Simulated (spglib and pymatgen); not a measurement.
```cif
data_Ce8In42Pd20
_chemical_formula_sum 'Ce8 In42 Pd20'
_space_group_name_H-M_alt 'C2/m'
_space_group_IT_number 12
_space_group_name_Hall '-C 2y'
_cell_length_a 23.67219
_cell_length_b 4.43052
_cell_length_c 17.59148
_cell_angle_alpha 90.000
_cell_angle_beta 124.649
_cell_angle_gamma 90.000
loop_
_atom_site_label
_atom_site_type_symbol
_atom_site_symmetry_multiplicity
_atom_site_Wyckoff_symbol
_atom_site_fract_x
_atom_site_fract_y
_atom_site_fract_z
_atom_site_occupancy
Ce1 Ce 4 i 0.22930 0.00000 0.32510 1
Ce2 Ce 4 i 0.12240 0.00000 0.83350 1
In1 In 2 b 0.00000 0.50000 0.00000 1
In2 In 4 i 0.11620 0.00000 0.05250 1
In3 In 4 i 0.45760 0.00000 0.13230 1
In4 In 4 i 0.06510 0.00000 0.29810 1
In5 In 4 i 0.36860 0.00000 0.29900 1
In6 In 4 i 0.01040 0.00000 0.59160 1
In7 In 4 i 0.24890 0.50000 0.20730 1
In8 In 4 i 0.11610 0.50000 0.20490 1
In9 In 4 i 0.39760 0.00000 0.50390 1
In10 In 4 i 0.20240 0.00000 0.50660 1
In11 In 4 i 0.29900 0.00000 0.00110 1
Pd1 Pd 4 i 0.24920 0.00000 0.11410 1
Pd2 Pd 4 i 0.02430 0.00000 0.11090 1
Pd3 Pd 4 i 0.34600 0.00000 0.61310 1
Pd4 Pd 4 i 0.13640 0.00000 0.60670 1
Pd5 Pd 4 i 0.49480 0.00000 0.31310 1
```

Do the factor-group analysis of the Γ-point phonons.

Point group 2/m, 35 atoms in the primitive cell, 105 modes. Γ = 34Ag + 17Bg + 18Au + 36Bu. Acoustic: Au + 2Bu. IR active: 17Au + 34Bu. Raman active: 34Ag + 17Bg. Silent: none. (Labels as in phonopy's character tables, standard setting.)

Coordinates from mp-1199723 of the Materials Project (computed, not measured). Analysis: spglib and pymatgen, 0.01 Å.
